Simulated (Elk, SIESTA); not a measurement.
A SIESTA input for a self-consistent single point of NbRu (P1, 2 atoms in the cell) (DFT, LDA PW92, numerical atomic orbitals TZP, PseudoDojo LDA standard norm-conserving potentials (rewritten from UPF to PSML)):

```
# files in the folder: Nb.psml Ru.psml (PseudoDojo LDA standard)
SystemName  NbRu
SystemLabel nbru

NumberOfAtoms                2
NumberOfSpecies              2
%block ChemicalSpeciesLabel
  1 41 Nb
  2 44 Ru
%endblock ChemicalSpeciesLabel
LatticeConstant              1.0 Bohr
%block LatticeVectors
     5.901161153    0.000000000    0.000000000
     0.000000000    5.901161153    0.000000000
     0.000000000    0.000000000    5.901161153
%endblock LatticeVectors
AtomicCoordinatesFormat      Ang
%block AtomicCoordinatesAndAtomicSpecies
    -0.037195194    0.039599720    0.029694325  1
     1.598575194    1.521780280    1.531685675  2
%endblock AtomicCoordinatesAndAtomicSpecies

XC.functional                LDA
XC.authors                   PW92
PAO.BasisSize                TZP
PAO.EnergyShift              0.01 Ry
MeshCutoff                   400 Ry
%block kgrid.MonkhorstPack
    8   0   0  0.0
    0   8   0  0.0
    0   0   8  0.0
%endblock kgrid.MonkhorstPack
OccupationFunction           MP
OccupationMPOrder            0
ElectronicTemperature        1578.21 K

MaxSCFIterations             150
SCF.Mixer.Method             Pulay
SCF.Mixer.Weight             0.2
SCF.Mixer.History            6
SCF.DM.Tolerance             1.0E-04
Diag.ParallelOverK           true
WriteForces                  true
Charge.Mulliken              end
```

Question: Write the same calculation as an input for Elk.

Answer: One input that does it (others would too):

```
tasks
  0

xctype
  3

rgkmax
  7.5

gmaxvr
  14.0

nxlo
  2

lorbcnd
  .true.

rmtscf
  0.9

lmaxi
  2

stype
  0

swidth
  0.00499791

avec
    5.9011611529    0.0000000000    0.0000000000
    0.0000000000    5.9011611529    0.0000000000
    0.0000000000    0.0000000000    5.9011611529

atoms
  2   : nspecies
  'Nb.in'   : spfname
  1   : natoms; atposl, bfcmt below
  -0.0119110000  0.0126810000  0.0095090000    0.0 0.0 0.0
  'Ru.in'   : spfname
  1   : natoms; atposl, bfcmt below
  0.5119110000  0.4873190000  0.4904910000    0.0 0.0 0.0

ngridk
  8 8 8
```

Basis, cutoffs, solver keys and any potentials are the target program's own. This input uses DFT, LDA (PW92), all-electron FP-LAPW, Elk's shipped species files, APW+lo basis with extra local orbitals. LDA parametrisations can differ slightly between programs.

The starting cell comes from a database of computed structures (which also holds hypothetical and non-ambient phases and stackings), without a prior relaxation at this level. Its atoms were displaced at random from the sites of space group no. 221. For this run, on top of that: lattice scaled by 0.98.
